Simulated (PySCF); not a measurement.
Gas-phase reaction: 2 (CH₃)₃SiH + H₂CSiH₂ + CH₃C(CH₃)₂CH₃ → 3 Si(CH₃)₄

Computed with PySCF (xtb for GFN2) and rigid-rotor harmonic-oscillator thermochemistry at 1 bar. † marks an energy on the PBE0/def2-TZVP geometry and frequencies; other levels use their own. 6-31G* has spherical d functions here. All species are closed-shell singlets. H₂CSiH₂: computed as isolated molecules; such fragments, hydroxides, amides, oligomers or adducts are transient or little studied in the gas.

HF/6-31G* gives ΔH°(298 K) = -342 kJ.

What do GFN2-xTB, PBE/def2-TZVP†, ωB97X-V/def2-TZVP† give?

GFN2-xTB: -43 kJ; PBE/def2-TZVP†: -356 kJ; ωB97X-V/def2-TZVP†: -378 kJ. For scale, ΔH°(298 K) is -342 kJ at this level, -380 kJ at ωB97M-V/def2-TZVP†, and runs from -380 to -43 kJ over the 18 levels computed († marks an energy on the PBE0/def2-TZVP geometry).
